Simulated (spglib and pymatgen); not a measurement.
**Al3Fe2Si in Fd-3m**

Space group Fd-3m, origin choice 1 (No. 227); a = 10.746 Å, b = 10.746 Å, c = 10.746 Å, α = 90.00°, β = 90.00°, γ = 90.00°

```csv
atom,site,symmetry,x,y,z
Al,48f,2.mm,0.0000,0.0000,0.3002
Fe,32e,.3m,0.3399,0.3399,0.3399
Si,16c,.-3m,0.1250,0.1250,0.1250
```

Task: How many optical modes are there at Γ, of which symmetry, and which show in IR and Raman spectra?

Result: Point group m-3m, 24 atoms in the primitive cell, 72 modes. Γ = 2A1g + 2Eg + 3T1g + 5T2g + 3A2u + 3Eu + 7T1u + 4T2u. Acoustic: T1u. IR active: 6T1u. Raman active: 2A1g + 2Eg + 5T2g. Silent: 3T1g + 3A2u + 3Eu + 4T2u. (Labels as in phonopy's character tables, standard setting.)

Task: Which tensor components does the point group allow?

Result: 
```
Item                                                                                   Result
------------------------  -------------------------------------------------------------------
Point group                                                                              m-3m
Centre of inversion                                                                       yes
Chiral (Sohncke) group                                                                     no
Spontaneous polarisation                                                            forbidden
Dielectric tensor                                       1 independent; non-zero ε11, ε22, ε33
Piezoelectric tensor                                                                 all zero
Elastic tensor            3 independent; non-zero C11, C12, C13, C22, C23, C33, C44, C55, C66
```

(Cartesian frame: a along x, b in the xy plane; Voigt indices.)

The structure is the DFT-relaxed one (GGA, GGA+U or r2SCAN) of Materials Project entry mp-1190708. Worked out with spglib and pymatgen to 0.01 Å.
